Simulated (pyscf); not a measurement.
Structures and frequencies: ωB97X-D3(BJ)/def2-SVP in PySCF. MP2 and CC: frozen core, UHF for open shells. ΔMP2 is the change of the MP2 total energy from the triple- to the quadruple-zeta basis.

Estimate the classical barrier height and the reaction energy of `[SiH2]=[SiH2]` + `[SiH4]` -> `[SiH3][SiH2][SiH3]` at CCSD(T)/def2-TZVPP + ΔMP2(QZVPP). The step runs on the singlet surface, breaks H–Si and forms Si–Si, H–Si; take the separated reactants as zero.

ΔE‡ = 18.2 kcal/mol, ΔE = -49.7 kcal/mol. Zero-point energy shifts the barrier by +1.3 kcal/mol. It is an addition across a multiple bond or ene-type step, with an imaginary mode of 375i cm⁻¹. At the saddle there is also a short Si–Si contact that neither side keeps. This is the saddle that the search found; another between the same sides may lie lower. The CCSD(T) − MP2 part came from the unnamed code, without density fitting, on the same reference.
